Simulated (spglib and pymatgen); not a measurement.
**Ho$_{2}$SeOF$_{2}$ in P6₃/m**

Space group P6₃/m (No. 176); a = b = 13.3802 Å, c = 3.7327 Å, α = β = 90.00°, γ = 120.00°

```json
[
 {"atom": "Ho", "site": "6h", "symmetry": "m..", "x": "0.1162", "y": "0.6019", "z": "0.2500"},
 {"atom": "Ho", "site": "6h", "symmetry": "m..", "x": "0.0550", "y": "0.2882", "z": "0.2500"},
 {"atom": "Se", "site": "6h", "symmetry": "m..", "x": "0.4873", "y": "0.2808", "z": "0.2500"},
 {"atom": "O", "site": "6h", "symmetry": "m..", "x": "0.4263", "y": "0.0142", "z": "0.2500"},
 {"atom": "F", "site": "6h", "symmetry": "m..", "x": "0.2050", "y": "0.1046", "z": "0.2500"},
 {"atom": "F", "site": "6h", "symmetry": "m..", "x": "0.2473", "y": "0.3139", "z": "0.2500"}
]
```

Problem. List all atoms of the conventional cell.

Solution. 36 atoms, in fractional coordinates:

```
atom       x       y       z
----  ------  ------  ------
Ho    0.1162  0.6019  0.2500
Ho    0.3981  0.5143  0.2500
Ho    0.4857  0.8838  0.2500
Ho    0.5143  0.1162  0.7500
Ho    0.6019  0.4857  0.7500
Ho    0.8838  0.3981  0.7500
Ho    0.0550  0.2882  0.2500
Ho    0.2332  0.9450  0.2500
Ho    0.2882  0.2332  0.7500
Ho    0.7118  0.7668  0.2500
Ho    0.7668  0.0550  0.7500
Ho    0.9450  0.7118  0.7500
Se    0.2065  0.4873  0.7500
Se    0.2808  0.7935  0.7500
Se    0.4873  0.2808  0.2500
Se    0.5127  0.7192  0.7500
Se    0.7192  0.2065  0.2500
Se    0.7935  0.5127  0.2500
O     0.0142  0.5879  0.7500
O     0.4121  0.4263  0.7500
O     0.4263  0.0142  0.2500
O     0.5737  0.9858  0.7500
O     0.5879  0.5737  0.2500
O     0.9858  0.4121  0.2500
F     0.1004  0.2050  0.7500
F     0.1046  0.8996  0.7500
F     0.2050  0.1046  0.2500
F     0.7950  0.8954  0.7500
F     0.8954  0.1004  0.2500
F     0.8996  0.7950  0.2500
F     0.0666  0.7527  0.2500
F     0.2473  0.3139  0.2500
F     0.3139  0.0666  0.7500
F     0.6861  0.9334  0.2500
F     0.7527  0.6861  0.7500
F     0.9334  0.2473  0.7500
```

Structure: Materials Project mp-1195358, relaxed with DFT. By spglib and pymatgen, symprec 0.01 Å.
